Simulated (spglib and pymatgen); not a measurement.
Total pair distribution g(r) of the ideal crystal, all pairs weighted alike, broadened by a Gaussian of σ = 0.08 Å:

```
r (Å) | g(r)
      1.1 |  0.00
      1.2 |  0.02
      1.3 | ##### 0.47
      1.4 | ########################## 2.56
      1.5 | ############################## 2.95
      1.6 | ####### 0.72
      1.7 |  0.04
      1.8 | # 0.13
      1.9 | ########## 1.03
      2.0 | ################## 1.78
      2.1 | ####### 0.66
      2.2 | ## 0.17
      2.3 | ########## 0.99
      2.4 | ################### 1.82
      2.5 | ######## 0.79
      2.6 | ### 0.32
      2.7 | ######### 0.86
      2.8 | ############# 1.31
      2.9 | ########## 0.94
      3.0 | #### 0.42
      3.1 | ### 0.34
      3.2 | ######## 0.78
      3.3 | ############ 1.17
      3.4 | ########### 1.11
      3.5 | ########## 0.98
      3.6 | ############ 1.14
      3.7 | ########### 1.12
      3.8 | ######### 0.84
      3.9 | ########## 0.95
      4.0 | ############ 1.22
      4.1 | ############ 1.15
      4.2 | ########## 1.00
      4.3 | ########## 1.03
      4.4 | ########## 0.94
      4.5 | ######## 0.75
      4.6 | ######### 0.86
      4.7 | ############# 1.30
      4.8 | ################## 1.76
      4.9 | ############### 1.47
      5.0 | ########## 0.98
      5.1 | ######### 0.85
      5.2 | ######### 0.88
      5.3 | ########## 1.01
      5.4 | ########### 1.12
      5.5 | ########## 1.00
      5.6 | ######## 0.76
      5.7 | ####### 0.66
      5.8 | ######### 0.84
      5.9 | ########## 0.96
      6.0 | ########### 1.03
```

**Question.** Pick the candidate that matches the pair distribution.
A) Fe2(SO4)3, R-3, hexagonal axes (No. 148), a = b = 8.2311 Å, c = 22.3019 Å, α = β = 90.00°, γ = 120.00°
B) SnSO4, Pnma (No. 62), a = 8.8757 Å, b = 5.3579 Å, c = 7.1782 Å, α = β = γ = 90.00°
C) FePO4, P6₄22 (No. 181), a = b = 5.3138 Å, c = 11.7111 Å, α = β = 90.00°, γ = 120.00°
D) K2SO4, Pnma (No. 62), a = 7.4296 Å, b = 5.7367 Å, c = 10.0158 Å, α = β = γ = 90.00°

**Answer.** A, Fe2(SO4)3, R-3, hexagonal axes (No. 148), a = b = 8.2311 Å, c = 22.3019 Å, α = β = 90.00°, γ = 120.00°

Other candidates: FePO4, DFT-relaxed, Materials Project mp-19752; K2SO4, DFT-relaxed, Materials Project mp-4529; SnSO4, DFT-relaxed, Materials Project mp-542967.

Coordinates from mp-540767 of the Materials Project (computed, not measured). Analysis: spglib and pymatgen, 0.01 Å.
